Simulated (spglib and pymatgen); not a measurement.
Space group F-43m (No. 216); a = b = c = 6.944 Å, α = β = γ = 90.00°

| atom | site | symmetry | x | y | z |
|---|---|---|---|---|---|
| Ca | 4b | -43m | 0.5000 | 0.5000 | 0.5000 |
| Mg | 4d | -43m | 0.7500 | 0.7500 | 0.7500 |
| Ni | 16e | .3m | 0.1241 | 0.1241 | 0.1241 |

Problem. Which lines does a powder of this crystal give with Cu Kα1 radiation (λ = 1.54056 Å)?

Solution. Simulated powder pattern, Cu Kα1, λ = 1.54056 Å (kinematic, ideal powder, no thermal factors, no anomalous dispersion; the 30 strongest lines at most, above 1 %, up to 2θ = 90°):

| 2θ (°) | d (Å) | I/Imax (%) | hkl |
|---|---|---|---|
| 22.15 | 4.009 | 43 | (111) |
| 25.64 | 3.472 | 1.3 | (200) |
| 36.57 | 2.455 | 12 | (220) |
| 43.17 | 2.094 | 100 | (311) |
| 45.20 | 2.005 | 62 | (222) |
| 52.68 | 1.736 | 16 | (400) |
| 57.83 | 1.593 | 8.9 | (331) |
| 65.83 | 1.417 | 3.6 | (422) |
| 70.39 | 1.336 | 28 | (511)+(333) |
| 77.73 | 1.228 | 26 | (440) |
| 82.03 | 1.174 | 5.8 | (531) |
| 89.10 | 1.098 | 1.5 | (620) |

The structure is the DFT-relaxed one (GGA, GGA+U or r2SCAN) of Materials Project entry mp-13434. Analysis: spglib and pymatgen, 0.01 Å.
